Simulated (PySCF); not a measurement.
Gas-phase reaction: InH3 + 2 HCl → InHCl2 + 4 H

Energies from PySCF, thermal terms from the rigid-rotor harmonic-oscillator model, ideal gas at 1 bar. † marks an energy on the PBE0/def2-TZVP geometry and frequencies. Open shells (unrestricted): H (multiplicity 2); the rest are closed-shell singlets. In: scalar-relativistic def2 core potential, no spin-orbit coupling. InH3, InHCl2: computed as isolated molecules; such fragments, hydroxides, amides, oligomers or adducts are transient or little studied in the gas.

BLYP/def2-TZVP† gives ΔH°(298 K) = 658 kJ.

Task: What do HF/def2-TZVP†, PBE0/def2-QZVP†, PBE/def2-TZVP† give?

Result: HF/def2-TZVP†: 442 kJ; PBE0/def2-QZVP†: 628 kJ; PBE/def2-TZVP†: 621 kJ. For scale, ΔH°(298 K) is 658 kJ at this level, 649 kJ at ωB97M-V/def2-TZVP†, and runs from 442 to 756 kJ over the 18 levels computed.
